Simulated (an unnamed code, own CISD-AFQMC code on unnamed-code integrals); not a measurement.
H2OSi, SMILES `O=[SiH2]` (lower singlet) (charge 0, multiplicity 1). This singlet lies 2.76 eV below the relaxed triplet at the level composite: frozen-core CCSD(T) with HF/cc-pVQZ and the correlation energy extrapolated as X^-3 from cc-pVTZ and cc-pVQZ, plus phaseless AFQMC minus CCSD(T) in cc-pVTZ // B3LYP-D3(BJ)/def2-TZVP (unnamed code).

Cartesian coordinates (Å):
```xyz
4

O      1.4533    -0.5473     0.0601
Si     0.0324    -0.0122     0.0013
H     -1.1746    -0.8687    -0.0481
H     -0.3111     1.4281    -0.0134
```
Charge 0, multiplicity 1.

Frozen-core energies in cc-pVDZ from the unnamed code at a geometry from B3LYP-D3(BJ)/def2-TZVP; the HF reference has <S^2> = 0.00 and the T1 diagnostic is 0.025.

```
level    energy (Ha)
-------  -----------
HF        -364.92594
MP2       -365.21651
CCSD      -365.23064
CCSD(T)   -365.24042
```

Problem. Estimate the energies of CCSDT, CCSDT(Q), phaseless AFQMC, CISD trial (own CISD-AFQMC code on the unnamed code integrals; ±0.39 mHa) and CCSDTQ, and give each level's difference from CCSDTQ.

Solution. 
| level | energy (Ha) | difference from CCSDTQ (mHa) |
|---|---|---|
| MP2 | -365.21651 | 25.74 |
| CCSD | -365.23064 | 11.61 |
| CCSD(T) | -365.24042 | 1.83 |
| CCSDT | -365.24119 | 1.06 |
| CCSDT(Q) | -365.24251 | -0.26 |
| phaseless AFQMC, CISD trial (own CISD-AFQMC code on the unnamed code integrals; ±0.39 mHa) | -365.24265 | -0.40 |
| CCSDTQ | -365.24225 | 0.00 |
